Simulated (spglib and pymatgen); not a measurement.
```
CELL_PARAMETERS angstrom
      6.62068    -2.22455     0.00000
      6.62068     2.22455     0.00000
     -4.20222     0.00000     6.42034
ATOMIC_POSITIONS crystal
  In 0.50000 0.50000 0.50000
  In 0.85113 0.85113 0.15640
  In 0.14887 0.14887 0.84360
  In 0.62883 0.62883 0.24346
  In 0.37117 0.37117 0.75654
  Pt 0.00000 0.00000 0.00000
  Pt 0.74050 0.74050 0.73895
  Pt 0.25950 0.25950 0.26105
  Pt 0.89160 0.89160 0.55945
  Pt 0.10840 0.10840 0.44055
```

**Question.** Compute the reciprocal basis b1, b2, b3 (a_i·b_j = 2π δ_ij).

**Answer.** rows in 1/Å:
```
 0.4745  -1.4122   0.3106
 0.4745   1.4122   0.3106
 0.0000   0.0000   0.9786
```

Zone volume 1.312 Å⁻³.

**Question.** How many irreducible k-points remain of a Γ-centred 8×8×6 mesh, with time reversal?

**Answer.** 114 of 384.

Structure: Materials Project mp-510438, relaxed with DFT. Worked out with spglib and pymatgen to 0.01 Å.
